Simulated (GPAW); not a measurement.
# GdB: a ladder in all numerical settings together

Two starts of GdB are run at each rung of all numerical settings together. Which rung is enough?

Method: PBE with U = 3.6 eV on Gd f; plane waves with GPAW's PAW setups, scalar-relativistic, in GPAW 26.7.0.

### 1. Starting point

Symmetry: Fm-3m, No. 225, cubic system. The conventional cell has a = 5.014 Å, b = 5.014 Å, c = 5.014 Å, α = 90.00°, β = 90.00°, γ = 90.00°. Gd has 6 B at 2.51 Å nearest. Nearest to B lie 6 Gd at 2.51 Å. invented: EuN (Fm-3m) with B for N, Gd for Eu. Farther neighbours are not listed.

The cell is a made-up one and need not be a known phase.

### 2. Rung 1 (280 eV, mesh 4×4×4), start ferro +

Several settings change at once from rung to rung, from a quick look to a careful run; the headings and inputs name them.

order1.py

```python
import json
import numpy as np
from ase import Atoms
from ase.parallel import paropen, parprint
from gpaw import GPAW

atoms = Atoms(['Gd', 'B'],
    cell=[[0.0, 2.50714, 2.50714],
         [2.50714, 0.0, 2.50714],
         [2.50714, 2.50714, 0.0]],
    scaled_positions=[[0.0, 0.0, 0.0],
         [0.5, 0.5, 0.5]],
    pbc=True,
    magmoms=[7.0, 0.0])
atoms.calc = GPAW(mode={'name': 'pw', 'ecut': 280},
    xc='PBE',
    kpts={'size': (4, 4, 4), 'gamma': True},
    occupations={'name': 'fermi-dirac', 'width': 0.2},
    convergence={'density': 1e-05, 'energy': 1e-05},
    maxiter=200,
    setups={'Gd': ':f,3.6'},
    symmetry={'tolerance': 1e-4},
    txt='order1.txt')
e = atoms.get_potential_energy(force_consistent=True)
res = {'free_energy': e, 'energy_sigma0': atoms.get_potential_energy(), 'fermi_energy': atoms.calc.get_fermi_level()}
res['moments'] = atoms.get_magnetic_moments().tolist()
res['total'] = atoms.get_magnetic_moment()
parprint('site moments (muB):', np.round(res['moments'], 3))
parprint(f"total moment: {res['total']:.3f} muB")
parprint(f'free energy: {e:.6f} eV')
atoms.calc.write('order1.gpw')
with paropen('results.json', 'w') as f:
    json.dump(res, f)
```

Run with:

```
$ OMP_NUM_THREADS=1 mpirun -n 2 gpaw python order1.py > order1.log
```

Numbers of over 12 decimals in the logs are rounded to 6 here.

Output:

```text
site moments (muB): [7.064 0.091]
total moment: 8.071 muB
free energy: -18.658485 eV

--- order1.txt ---
Input parameters:
  mode=PW(ecut=280),
  convergence={'density': 1e-05, 'energy': 1e-05},
  kpts=MonkhorstPack(size=(4, 4, 4), gamma=True),
  maxiter=200,
  occupations=Occupations(name='fermi-dirac', width=0.2),
  setups={'Gd': ':f,3.6'},
  symmetry=Symmetry(tolerance=0.0001),
  xc=XC(name='PBE')

Diagonalizing LCAO Hamiltonian
Converting LCAO to pw mode

               B

       Gd

Atoms  # Å, Bohr magnetons
|   | symbol |        x |        y |        z |    initial magnetic moments |
|---|--------|----------|----------|----------|-----------------------------|
| 0 |     Gd | 0.000000 | 0.000000 | 0.000000 | ( 0.0000,  0.0000,  7.0000) |
| 1 |      B | 2.507140 | 2.507140 | 2.507140 | ( 0.0000,  0.0000,  0.0000) |

Unit cell  # Å
| periodic |        x |        y |        z |  lengths |    angles |
|----------|----------|----------|----------|----------|-----------|
|      yes | 0.000000 | 2.507140 | 2.507140 | 3.545631 | 60.000000 |
|      yes | 2.507140 | 0.000000 | 2.507140 | 3.545631 | 60.000000 |
|      yes | 2.507140 | 2.507140 | 0.000000 | 3.545631 | 60.000000 |

Number of symmetries: 48

BZ-sampling:
  Number of BZ points: 64
  Number of IBZ points: 8

  Monkhorst-Pack size: [4, 4, 4]
  Monkhorst-Pack shift: [0.125, 0.125, 0.125]

Plane wave coefficients: 344
Cutoff: 280.0 eV

Spin-components: 2 (collinear spins)
Bands:           21
Projectors:      13
Spin-degeneracy: 1
Datatype:        complex128

Parallelization:
  kpt:    2
  domain: 1
  band:   1

Density:
  Valence electrons: 21.0
  Components: 2
  Grid points: [14 14 14]
  Charge: 0.0  # |e|

Potential:
  Grid points: [14 14 14]

[... setups left out ...]
Reference energy: -307371.063492  # eV

eigensolver:
  PPCG
  Converge bands: occupied
  niter=2

density mixing:
  MSR1-Mixer
  Pratt-step length: 0.05
  Maximum mixing coefficient: 0.75
  Old densities: 10
  SVD Regularization: 0.005
  Good broyden scale: 1.0
  Trust region scale: 1.0
  Backstep threshold: 4.0
  History deletion threshold: 6.0
  Fourier metric: weight=20.0, sigma=0.015

occupation numbers:
  Fermi-Dirac:
    width: 0.2000  # eV

poisson solver:
  ecut: 2240.0  # eV

xc functional:
  name: PBE with 2 nearest neighbor stencil

convergence criteria:
- Maximum integral of absolute [dens]ity change: 1e-05 electrons / valence electron
- Maximum [total energy] change in last 3 cyles: 1e-05 eV / valence electron
- Maximum integral of absolute [eigenst]ate change: 4e-08 eV^2 / valence electron
maximum number of iterations: 200

SCF iterations
|iter     |      energy | eigst |  dens |  magmom |
|---------|-------------|-------|-------|---------|
|iter:   1|       0s |  -34.387111 | +0.01 |       |  +7.0008|
|iter:   2|       0s |  -21.538054 | -0.69 | -0.29 |  +6.8475|
|iter:   3|       1s |  -18.402670 | -0.89 | -0.62 |  +6.7492|
|iter:   4|       1s |  -18.382724 | -2.62 | -1.16 |  +6.8661|
|iter:   5|       2s |  -18.441502 | -2.13 | -1.23 |  +7.2129|
|iter:   6|       2s |  -18.521575 | -2.58 | -1.50 |  +7.5431|
|iter:   7|       2s |  -18.509518 | -3.59 | -1.69 |  +7.6487|
|iter:   8|       3s |  -18.507398 | -4.12 | -1.85 |  +7.7106|
|iter:   9|       3s |  -18.511582 | -3.28 | -1.94 |  +7.8996|
|iter:  10|       3s |  -18.523007 | -3.57 | -2.38 |  +8.0793|
|iter:  11|       4s |  -18.523573 | -5.55 | -2.41 |  +8.1016|
|iter:  12|       4s |  -18.521862 | -4.61 | -2.51 |  +8.0849|
|iter:  13|       4s |  -18.520374 | -4.49 | -2.81 |  +8.0580|
|iter:  14|       5s |  -18.521101 | -6.08 | -3.48 |  +8.0720|
|iter:  15|       5s |  -18.521075 | -8.17c| -4.24 |  +8.0710|
|iter:  16|       5s |  -18.521092c| -7.92c| -4.68 |  +8.0712|
|iter:  17|       6s |  -18.521090c| -8.49c| -5.14c|  +8.0711|

Converged in 17 steps
Energy contributions relative to reference atoms: (reference = -307371.063492)

Energy contributions:
  Kinetic:          57.359249
  Coulomb:         -48.319620
  Zero:             -0.038291
  External:          0.000000
  Xc:              -27.385033
  Entropy:          -0.274791
  Spinorbit:         0.000000
  ----------------------------
  Free energy:     -18.658485
  Extrapolated:    -18.521090

dipole moment: (-28.090952, -28.090952, -28.090952)  # |e|*Ang

Total magnetic moment: (0.000000, 0.000000, 8.071088)

Local magnetic moments
|        x |        y |        z |
|----------|----------|----------|
| 0.000000 | 0.000000 | 7.063958 |  # Gd   0
| 0.000000 | 0.000000 | 0.090560 |  # B    1

Fermi level: 10.574
Eigenvalues  # (at kpt = [0.000, 0.000, 0.000])
| band index |      eig [eV] | occ [0-1] |      eig [eV] | occ [0-1] |
|------------|---------------|-----------|---------------|-----------|
|          0 |       -33.041 |     1.000 |       -29.824 |     1.000 |
|          1 |       -10.127 |     1.000 |        -7.683 |     1.000 |
|          2 |       -10.127 |     1.000 |        -7.683 |     1.000 |
|          3 |       -10.127 |     1.000 |        -7.683 |     1.000 |
|          4 |         2.244 |     1.000 |         3.186 |     1.000 |
|          5 |         5.791 |     1.000 |        12.638 |     0.000 |
|          6 |         5.791 |     1.000 |        12.638 |     0.000 |
|          7 |         5.791 |     1.000 |        12.638 |     0.000 |
|          8 |         5.831 |     1.000 |        13.736 |     0.000 |
|          9 |         6.039 |     1.000 |        13.736 |     0.000 |
|         10 |         6.039 |     1.000 |        13.736 |     0.000 |
|         11 |         6.039 |     1.000 |        14.282 |     0.000 |
|         12 |        12.605 |     0.000 |        15.006 |     0.000 |
|         13 |        12.605 |     0.000 |        15.006 |     0.000 |
|         14 |        12.605 |     0.000 |        15.006 |     0.000 |
|         15 |        13.498 |     0.000 |        15.789 |     0.000 |
|        ... |               |           |               |           |
|         20 |        20.005 |     0.000 |        20.911 |     0.000 |

No gap
No difference between direct/indirect transitions
```

The job ended after 8.7 s (2 MPI ranks of Arm Neoverse V2, shared host; peak memory 0.34 GiB).

This step gave:

```yaml
magnetization: 8.071 μB
final_state: ferromagnetic
largest_moment: 7.064 μB
```

After 17 cycles the largest moment stands at 7.06 μB.

### 3. Rung 1 (280 eV, mesh 4×2×4), start antiferro q=(0,1/2,1/2) +-

The second start gives the energy difference between the two end states, the quantity that is followed up the ladder. Its q is in fractions of the reciprocal vectors of the first run's cell.

order2.py is the script of step 2 with these lines changed:

```diff
@@ -6,13 +6,15 @@
 
-atoms = Atoms(['Gd', 'B'],
+atoms = Atoms(['Gd', 'Gd', 'B', 'B'],
     cell=[[0.0, 2.50714, 2.50714],
-         [2.50714, 0.0, 2.50714],
-         [2.50714, 2.50714, 0.0]],
+         [5.01428, 0.0, 5.01428],
+         [5.01428, 2.50714, 2.50714]],
     scaled_positions=[[0.0, 0.0, 0.0],
+         [0.0, 0.5, 0.0],
+         [0.5, 0.0, 0.5],
          [0.5, 0.5, 0.5]],
     pbc=True,
-    magmoms=[7.0, 0.0])
+    magmoms=[7.0, -7.0, 0.0, 0.0])
 atoms.calc = GPAW(mode={'name': 'pw', 'ecut': 280},
     xc='PBE',
-    kpts={'size': (4, 4, 4), 'gamma': True},
+    kpts={'size': (4, 2, 4), 'gamma': True},
     occupations={'name': 'fermi-dirac', 'width': 0.2},
@@ -22,3 +24,3 @@
     symmetry={'tolerance': 1e-4},
-    txt='order1.txt')
+    txt='order2.txt')
 e = atoms.get_potential_energy(force_consistent=True)
@@ -30,3 +32,3 @@
 parprint(f'free energy: {e:.6f} eV')
-atoms.calc.write('order1.gpw')
+atoms.calc.write('order2.gpw')
 with paropen('results.json', 'w') as f:
```

Run with:

```
$ OMP_NUM_THREADS=1 mpirun -n 2 gpaw python order2.py > order2.log
```

Output:

```text
UserWarning: The angles between your unit-cell vectors are 30.0, 54.7 and 60.0 degrees.  Results may be wrong!  Please Niggli-reduce your unit-cell so that the angles are closer to 90 degrees:

  from ase.build import niggli_reduce
  niggli_reduce(atoms)

UserWarning: The angles between your unit-cell vectors are 30.0, 54.7 and 60.0 degrees.  Results may be wrong!  Please Niggli-reduce your unit-cell so that the angles are closer to 90 degrees:

  from ase.build import niggli_reduce
  niggli_reduce(atoms)

UserWarning: Initial realspace grid (14,28,24) inconsistent with symmetries.
UserWarning: Initial realspace grid (14,28,24) inconsistent with symmetries.
UserWarning: Using symmetrized grid: (28,28,28).

UserWarning: Using symmetrized grid: (28,28,28).

site moments (muB): [ 6.967 -6.967 -0.027  0.027]
total moment: 0.000 muB
free energy: -37.217391 eV

--- order2.txt ---
Input parameters:
  mode=PW(ecut=280),
  convergence={'density': 1e-05, 'energy': 1e-05},
  kpts=MonkhorstPack(size=(4, 2, 4), gamma=True),
  maxiter=200,
  occupations=Occupations(name='fermi-dirac', width=0.2),
  setups={'Gd': ':f,3.6'},
  symmetry=Symmetry(tolerance=0.0001),
  xc=XC(name='PBE')

Diagonalizing LCAO Hamiltonian
Converting LCAO to pw mode

                     B

               B
             Gd

       Gd

Atoms  # Å, Bohr magnetons
|   | symbol |        x |        y |        z |    initial magnetic moments |
|---|--------|----------|----------|----------|-----------------------------|
| 0 |     Gd | 0.000000 | 0.000000 | 0.000000 | ( 0.0000,  0.0000,  7.0000) |
[...]
|iter:  17|      23s |  -36.886145c| -7.69c| -5.08c|  +0.0000|

Converged in 17 steps
Energy contributions relative to reference atoms: (reference = -614742.126985)

Energy contributions:
  Kinetic:         115.818023
  Coulomb:         -98.104333
  Zero:             -0.096721
  External:          0.000000
  Xc:              -54.171867
  Entropy:          -0.662493
  Spinorbit:         0.000000
  ----------------------------
  Free energy:     -37.217391
  Extrapolated:    -36.886145

dipole moment: (-92.031579, -56.185140, -92.031579)  # |e|*Ang

Total magnetic moment: (0.000000, 0.000000, 0.000001)

Local magnetic moments
|        x |        y |         z |
|----------|----------|-----------|
| 0.000000 | 0.000000 |  6.967094 |  # Gd   0
| 0.000000 | 0.000000 | -6.967094 |  # Gd   1
| 0.000000 | 0.000000 | -0.027093 |  # B    2
| 0.000000 | 0.000000 |  0.027093 |  # B    3

Fermi level: 10.457
Eigenvalues  # (at kpt = [0.000, 0.000, 0.000])
| band index |      eig [eV] | occ [0-1] |      eig [eV] | occ [0-1] |
|------------|---------------|-----------|---------------|-----------|
|          0 |       -32.960 |     1.000 |       -32.960 |     1.000 |
|        ... |               |           |               |           |
|         10 |         5.862 |     1.000 |         5.862 |     1.000 |
|         11 |         5.862 |     1.000 |         5.862 |     1.000 |
|         12 |         5.883 |     1.000 |         5.883 |     1.000 |
|         13 |         5.916 |     1.000 |         5.916 |     1.000 |
[...]
|         23 |        12.969 |     0.000 |        12.969 |     0.000 |
|         24 |        13.109 |     0.000 |        13.109 |     0.000 |
|         25 |        13.109 |     0.000 |        13.109 |     0.000 |
|        ... |               |           |               |           |
|         29 |        15.096 |     0.000 |        15.096 |     0.000 |

No gap
No difference between direct/indirect transitions
```

Wall time 30 s (2 MPI ranks); peak memory 0.49 GiB; 60 s of CPU time.

The program warns that the cell vectors are strongly skewed. A reduced cell would be the safer input.

Spin moment in the augmentation sphere by atom:

```tsv
atom	spin moment in the augmentation sphere (μB)
Gd1	6.97
Gd2	-6.97
B3	-0.03
B4	0.03
```

This step gave:

* magnetization: 0 μB
* final state: antiferromagnetic

This start lies +49.8 meV a seeded atom from the first; its largest moment is 6.97 μB.

### 4. Rung 2 (380 eV, mesh 6×6×6), start ferro +

order1.py is the script of step 2 with these lines changed:

```diff
@@ -14,6 +14,6 @@
     magmoms=[7.0, 0.0])
-atoms.calc = GPAW(mode={'name': 'pw', 'ecut': 280},
+atoms.calc = GPAW(mode={'name': 'pw', 'ecut': 380},
     xc='PBE',
-    kpts={'size': (4, 4, 4), 'gamma': True},
-    occupations={'name': 'fermi-dirac', 'width': 0.2},
+    kpts={'size': (6, 6, 6), 'gamma': True},
+    occupations={'name': 'fermi-dirac', 'width': 0.15},
     convergence={'density': 1e-05, 'energy': 1e-05},
```

Run with:

```
$ OMP_NUM_THREADS=1 mpirun -n 2 gpaw python order1.py > order1.log
```

Output:

```text
site moments (muB): [7.082 0.087]
total moment: 8.090 muB
free energy: -18.942765 eV

--- order1.txt ---
Input parameters:
  mode=PW(ecut=380),
  convergence={'density': 1e-05, 'energy': 1e-05},
  kpts=MonkhorstPack(size=(6, 6, 6), gamma=True),
  maxiter=200,
  occupations=Occupations(name='fermi-dirac', width=0.15),
  setups={'Gd': ':f,3.6'},
  symmetry=Symmetry(tolerance=0.0001),
  xc=XC(name='PBE')

[...]
|          4 |         2.238 |     1.000 |         3.191 |     1.000 |
[...]
|         13 |        12.582 |     0.000 |        14.868 |     0.000 |
|         14 |        12.582 |     0.000 |        14.868 |     0.000 |
|         15 |        13.441 |     0.000 |        15.769 |     0.000 |
|        ... |               |           |               |           |
|         20 |        19.978 |     0.000 |        20.936 |     0.000 |

No gap
No difference between direct/indirect transitions

[key lines of the parts left out:]
Free energy:     -18.942765
Converged in 15 steps
dipole moment: (-28.097326, -28.097326, -28.097326)  # |e|*Ang
Fermi level: 10.552
```

Elapsed: 10 s, on 2 MPI ranks; peak memory 0.35 GiB.

Numbers from this step:

- magnetization: 8.090 μB
- final state: ferromagnetic
- largest moment: 7.082 μB

The largest moment moves by +0.02 μB from rung 1, at 1.2 times its CPU time.

### 5. Rung 2 (380 eV, mesh 6×3×6), start antiferro q=(0,1/2,1/2) +-

order2.py is the script of step 3 with these lines changed:

```diff
@@ -16,6 +16,6 @@
     magmoms=[7.0, -7.0, 0.0, 0.0])
-atoms.calc = GPAW(mode={'name': 'pw', 'ecut': 280},
+atoms.calc = GPAW(mode={'name': 'pw', 'ecut': 380},
     xc='PBE',
-    kpts={'size': (4, 2, 4), 'gamma': True},
-    occupations={'name': 'fermi-dirac', 'width': 0.2},
+    kpts={'size': (6, 3, 6), 'gamma': True},
+    occupations={'name': 'fermi-dirac', 'width': 0.15},
     convergence={'density': 1e-05, 'energy': 1e-05},
```

Run with:

```
$ OMP_NUM_THREADS=1 mpirun -n 2 gpaw python order2.py > order2.log
```

Output:

```text
UserWarning: The angles between your unit-cell vectors are 30.0, 54.7 and 60.0 degrees.  Results may be wrong!  Please Niggli-reduce your unit-cell so that the angles are closer to 90 degrees:

  from ase.build import niggli_reduce
  niggli_reduce(atoms)

[...]
|         13 |         5.777 |     1.000 |         5.777 |     1.000 |
[...]
|         23 |        12.888 |     0.000 |        12.888 |     0.000 |
|         24 |        13.099 |     0.000 |        13.099 |     0.000 |
|         25 |        13.099 |     0.000 |        13.099 |     0.000 |
|        ... |               |           |               |           |
|         29 |        14.960 |     0.000 |        14.960 |     0.000 |

No gap
No difference between direct/indirect transitions

[key lines of the parts left out:]
Free energy:     -37.748540
Converged in 17 steps
dipole moment: (-92.032144, -56.198327, -92.032144)  # |e|*Ang
Fermi level: 10.396
```

Wall time 65 s (2 MPI ranks); peak memory 0.6 GiB.

This step gave:

| Item | Value |
| --- | --- |
| magnetization | 0 μB |
| final state | antiferromagnetic |
| largest moment | 7.004 μB |

This start lies +68.5 meV a seeded atom from the first, a change of +18.7 meV since rung 1; its largest moment is 7.00 μB.

### 6. Rung 3 (500 eV, mesh 8×8×8), start ferro +

order1.py is the script of step 4 with these lines changed:

```diff
@@ -14,6 +14,6 @@
     magmoms=[7.0, 0.0])
-atoms.calc = GPAW(mode={'name': 'pw', 'ecut': 380},
+atoms.calc = GPAW(mode={'name': 'pw', 'ecut': 500},
     xc='PBE',
-    kpts={'size': (6, 6, 6), 'gamma': True},
-    occupations={'name': 'fermi-dirac', 'width': 0.15},
+    kpts={'size': (8, 8, 8), 'gamma': True},
+    occupations={'name': 'fermi-dirac', 'width': 0.1},
     convergence={'density': 1e-05, 'energy': 1e-05},
```

Run with:

```
$ OMP_NUM_THREADS=1 mpirun -n 2 gpaw python order1.py > order1.log
```

Output:

```text
site moments (muB): [7.101 0.09 ]
total moment: 8.131 muB
free energy: -19.076381 eV

--- order1.txt ---
Input parameters:
  mode=PW(ecut=500),
  convergence={'density': 1e-05, 'energy': 1e-05},
  kpts=MonkhorstPack(size=(8, 8, 8), gamma=True),
  maxiter=200,
  occupations=Occupations(name='fermi-dirac', width=0.1),
  setups={'Gd': ':f,3.6'},
  symmetry=Symmetry(tolerance=0.0001),
  xc=XC(name='PBE')

[...]
|          4 |         2.233 |     1.000 |         3.210 |     1.000 |
[...]
|         13 |        12.571 |     0.000 |        14.811 |     0.000 |
|         14 |        12.571 |     0.000 |        14.811 |     0.000 |
|         15 |        13.429 |     0.000 |        15.778 |     0.000 |
|        ... |               |           |               |           |
|         20 |        19.973 |     0.000 |        20.969 |     0.000 |

No gap
No difference between direct/indirect transitions

[key lines of the parts left out:]
Free energy:     -19.076381
Converged in 16 steps
dipole moment: (-28.099904, -28.099904, -28.099904)  # |e|*Ang
Fermi level: 10.576
```

Elapsed: 17 s, on 2 MPI ranks; peak memory 0.39 GiB; 35 s of CPU time.

Read from the output:

- magnetization: 8.131 μB
- final state: ferromagnetic
- largest moment: 7.101 μB

The largest moment moves by +0.02 μB from rung 2, at 1.7 times its CPU time.

### 7. Rung 3 (500 eV, mesh 8×4×8), start antiferro q=(0,1/2,1/2) +-

order2.py is the script of step 5 with these lines changed:

```diff
@@ -16,6 +16,6 @@
     magmoms=[7.0, -7.0, 0.0, 0.0])
-atoms.calc = GPAW(mode={'name': 'pw', 'ecut': 380},
+atoms.calc = GPAW(mode={'name': 'pw', 'ecut': 500},
     xc='PBE',
-    kpts={'size': (6, 3, 6), 'gamma': True},
-    occupations={'name': 'fermi-dirac', 'width': 0.15},
+    kpts={'size': (8, 4, 8), 'gamma': True},
+    occupations={'name': 'fermi-dirac', 'width': 0.1},
     convergence={'density': 1e-05, 'energy': 1e-05},
```

Run with:

```
$ OMP_NUM_THREADS=1 mpirun -n 2 gpaw python order2.py > order2.log
```

Output:

```text
UserWarning: The angles between your unit-cell vectors are 30.0, 54.7 and 60.0 degrees.  Results may be wrong!  Please Niggli-reduce your unit-cell so that the angles are closer to 90 degrees:

  from ase.build import niggli_reduce
  niggli_reduce(atoms)

[...]
|         13 |         5.709 |     1.000 |         5.709 |     1.000 |
[...]
|         23 |        12.852 |     0.000 |        12.852 |     0.000 |
|         24 |        13.100 |     0.000 |        13.100 |     0.000 |
|         25 |        13.100 |     0.000 |        13.100 |     0.000 |
|        ... |               |           |               |           |
|         29 |        14.985 |     0.000 |        14.985 |     0.000 |

No gap
No difference between direct/indirect transitions


[key lines of the parts left out:]
Free energy:     -37.993067
Converged in 18 steps
dipole moment: (-92.037589, -56.204421, -92.037589)  # |e|*Ang
Fermi level: 10.389
```

Wall time 5.8 min (2 MPI ranks); peak memory 0.9 GiB.

Read from the output:

```
magnetization  : 0 μB
final state    : antiferromagnetic
largest moment : 7.009 μB
```

This start lies +79.8 meV a seeded atom from the first, a change of +11.4 meV since rung 2; its largest moment is 7.01 μB.

(Continued in part 2 of 2.)

[Logs and program files are shortened in this print: banners, set-up blocks, solver, clock and traceback lines can be left out without a mark of their own.]

[Logs are printed without paths, hosts, clocks, repeated set-up lines and the standing remarks that a program may print on its own settings, such as how far it seeks lower states.]

[Hosts, paths, dates, database ids (printed as entryN), source tags and the programs' standing remarks are cut or masked in the printed files.]

[Where a cell is said to come from a database of computed structures, the database is the Materials Project.]
